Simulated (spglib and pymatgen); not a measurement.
The cell below is in an arbitrary setting: basis, origin, orientation and order of atoms are not standard.

```cif
data_P12Ti20
_chemical_formula_sum 'P12 Ti20'
_space_group_name_H-M_alt 'P 1'
_space_group_IT_number 1
_cell_length_a 12.26579
_cell_length_b 7.40298
_cell_length_c 11.73720
_cell_angle_alpha 90.000
_cell_angle_beta 131.633
_cell_angle_gamma 52.876
loop_
_space_group_symop_operation_xyz
  'x, y, z'
loop_
_atom_site_label
_atom_site_type_symbol
_atom_site_fract_x
_atom_site_fract_y
_atom_site_fract_z
_atom_site_occupancy
P1 P 0.78406 0.00695 0.36598 1
P2 P 0.94840 0.10171 0.71773 1
P3 P 0.43630 0.37291 0.86598 1
P4 P 0.64052 0.66869 0.72244 1
P5 P 0.97546 0.57465 0.21773 1
P6 P 0.29276 0.51645 0.22244 1
P7 P 0.12842 0.42169 0.87069 1
P8 P 0.78406 0.52515 0.36598 1
P9 P 0.43630 0.85471 0.86598 1
P10 P 0.64052 0.15049 0.72244 1
P11 P 0.10136 0.94875 0.37069 1
P12 P 0.29276 0.99825 0.22244 1
Ti1 Ti 0.16005 0.18512 0.48877 1
Ti2 Ti 0.56856 0.48155 0.32444 1
Ti3 Ti 0.16005 0.59500 0.48877 1
Ti4 Ti 0.56872 0.98139 0.82444 1
Ti5 Ti 0.50810 0.54201 0.76398 1
Ti6 Ti 0.77093 0.57424 0.59965 1
Ti7 Ti 0.91677 0.92840 0.09965 1
Ti8 Ti 0.39067 0.15944 0.43886 1
Ti9 Ti 0.30589 0.94916 0.98877 1
Ti10 Ti 0.10588 0.94423 0.63828 1
Ti11 Ti 0.10137 0.44874 0.64956 1
Ti12 Ti 0.68615 0.36396 0.14956 1
Ti13 Ti 0.97094 0.57917 0.95014 1
Ti14 Ti 0.41774 0.63237 0.45014 1
Ti15 Ti 0.77093 0.98412 0.59965 1
Ti16 Ti 0.30589 0.53928 0.98877 1
Ti17 Ti 0.50826 0.04185 0.26398 1
Ti18 Ti 0.91677 0.33828 0.09965 1
Ti19 Ti 0.65908 0.89103 0.13828 1
Ti20 Ti 0.97545 0.07466 0.93886 1
```

Task: Reduce this cell to its standard setting and name the space group.

Result: Orthorhombic, point group mmm, Pearson symbol oP32; the primitive cell holds 32 atoms. Sites, in one of the equivalent choices of origin:

Space group Pnma (No. 62); a = 9.780 Å, b = 7.403 Å, c = 6.490 Å, α = β = γ = 90.00°

```
atom  site  symmetry       x       y       z
----  ----  --------  ------  ------  ------
Ti      4c       .m.  0.2234  0.7500  0.1559
Ti      8d         1  0.4271  0.0451  0.3054
Ti      4c       .m.  0.2076  0.2500  0.1446
Ti      4c       .m.  0.0001  0.2500  0.5302
P       4c       .m.  0.0135  0.2500  0.9235
P       8d         1  0.1739  0.0091  0.4282
```

Coordinates from mp-680570 of the Materials Project (computed, not measured). Analysis: spglib and pymatgen, 0.01 Å.
